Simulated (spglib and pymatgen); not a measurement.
ZrF$_{4}$: monoclinic, a = 11.8155 Å, b = 9.9837 Å, c = 7.7270 Å, α = 90.00°, β = 126.23°, γ = 90.00°.

**Question.** Compute d for (-1 2 1) and (2 1 -2) and their interplanar angle.

**Answer.** d(-1 2 1) = 4.189 Å, d(2 1 -2) = 3.594 Å, angle between normals 101.8°; both lie in the zone [-1 0 -1].

**Question.** Compute d for (113) and (010) and their interplanar angle.

**Answer.** d(113) = 1.789 Å, d(010) = 9.984 Å, angle between normals 79.7°; both lie in the zone [-3 0 1].

**Question.** Give the spacings of the planes (3 0 -1) and (012) and the angle between them.

**Answer.** d(3 0 -1) = 3.919 Å, d(012) = 2.975 Å, angle between normals 84.5°; both lie in the zone [1 -6 3].

The structure is the DFT-relaxed one (GGA, GGA+U or r2SCAN) of Materials Project entry mp-1194272. By spglib and pymatgen, symprec 0.01 Å.
